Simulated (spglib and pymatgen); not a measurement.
Simulated powder pattern, Co Kα, λ = 1.79026 Å (kinematic, ideal powder, no thermal factors, no anomalous dispersion; the 14 strongest lines at most, above 1 %, up to 2θ = 90°):

| 2θ (°) | I/Imax (%) |
|---|---|
| 16.96 | 44 |
| 17.00 | 43 |
| 20.25 | 85 |
| 25.22 | 100 |
| 27.90 | 43 |
| 28.04 | 43 |
| 30.52 | 36 |
| 31.73 | 71 |
| 32.90 | 53 |
| 34.30 | 57 |
| 34.39 | 69 |
| 39.32 | 49 |
| 39.88 | 32 |
| 41.18 | 37 |

Q: Which structure gives this pattern?
A) Na3LiWO5, P-1 (No. 2), a = 5.7189 Å, b = 6.1087 Å, c = 7.6743 Å, α = 76.51°, β = 71.50°, γ = 73.43°
B) LiNd(WO4)2, P-1 (No. 2), a = 7.2221 Å, b = 7.4493 Å, c = 7.5379 Å, α = 113.76°, β = 115.54°, γ = 91.51°
C) NdTl(WO4)2, C2/c (No. 15), a = 11.0215 Å, b = 10.9000 Å, c = 7.5532 Å, α = γ = 90.00°, β = 129.87°
D) Nd3BWO9, P6₃ (No. 173), a = b = 8.7989 Å, c = 5.5934 Å, α = β = 90.00°, γ = 120.00°

A: B, LiNd(WO4)2, P-1 (No. 2), a = 7.2221 Å, b = 7.4493 Å, c = 7.5379 Å, α = 113.76°, β = 115.54°, γ = 91.51°

Other candidates: Nd3BWO9, DFT-relaxed, Materials Project mp-561272; Na3LiWO5, DFT-relaxed, Materials Project mp-557309; NdTl(WO4)2, DFT-relaxed, Materials Project mp-1209958.

The structure is the DFT-relaxed one (GGA, GGA+U or r2SCAN) of Materials Project entry mp-1211137. By spglib and pymatgen, symprec 0.01 Å.
